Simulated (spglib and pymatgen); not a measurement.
Space group I4/mmm (No. 139); a = b = 4.284 Å, c = 21.995 Å, α = β = γ = 90.00°

```
atom  site  symmetry       x       y       z
----  ----  --------  ------  ------  ------
K       4e       4mm  0.0000  0.0000  0.3138
Rb      2b     4/mmm  0.0000  0.0000  0.5000
Mn      4e       4mm  0.0000  0.0000  0.0992
F       8g      2mm.  0.0000  0.5000  0.0987
F       4e       4mm  0.0000  0.0000  0.1953
F       2a     4/mmm  0.0000  0.0000  0.0000
```

The cell is strained by +3 % along [110]; perpendicular directions and fractional coordinates are kept.

Task: Give the symmetry of the changed crystal and its independent sites.

Result: Orthorhombic, point group mmm (order 8, from 16), Pearson symbol oF48. Sites in one of the equivalent settings:

Space group Fmmm (No. 69); a = 6.058 Å, b = 6.240 Å, c = 21.995 Å, α = 90.00°, β = 90.00°, γ = 90.00°

```csv
atom,site,symmetry,x,y,z
K,8i,mm2,0.0000,0.0000,0.3138
Rb,4b,mmm,0.5000,0.5000,0.5000
Mn,8i,mm2,0.0000,0.0000,0.0992
F,16j,..2,0.2500,0.2500,0.0987
F,8i,mm2,0.0000,0.0000,0.1953
F,4a,mmm,0.0000,0.0000,0.0000
```

Structure: Materials Project mp-558227, relaxed with DFT. By spglib and pymatgen, symprec 0.01 Å.
